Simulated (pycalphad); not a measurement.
Computed with pycalphad from the COST 507 light-alloy database (1999), at 1 atm. These are 1990s assessments: newer ones move some temperatures and phases. Amounts are mole fractions of atoms.

Q: Compare equilibrium and Scheil-Gulliver solidification of Al-23.38Zn (at.%).

A: Both start at the liquidus, 855 K. In full equilibrium the last liquid goes at 765 K (range 90 K), and at 730 K the alloy holds FCC_A1. With no diffusion in the solid (Scheil-Gulliver, steps of 2 K) the liquid lasts to an invariant point at 654 K (range 201 K), where the last 0.08 of it freezes; the solid then holds FCC_A1 0.94, HCP_ZN 0.06.

| last step ahead of the change, T (K) | liquid left there | liquid composition there (at.%) | solids forming below it |
|---|---|---|---|
| 855 | 1.00 | 23.4 Zn | FCC_A1 |
| 654 | 0.08 | 88.3 Zn | FCC_A1 + HCP_ZN |
Solids once formed stay as they are in this model, so peritectic reactions do not proceed; the changes are located to one step.

FCC_A1 is fcc; HCP_ZN is hcp (Zn).
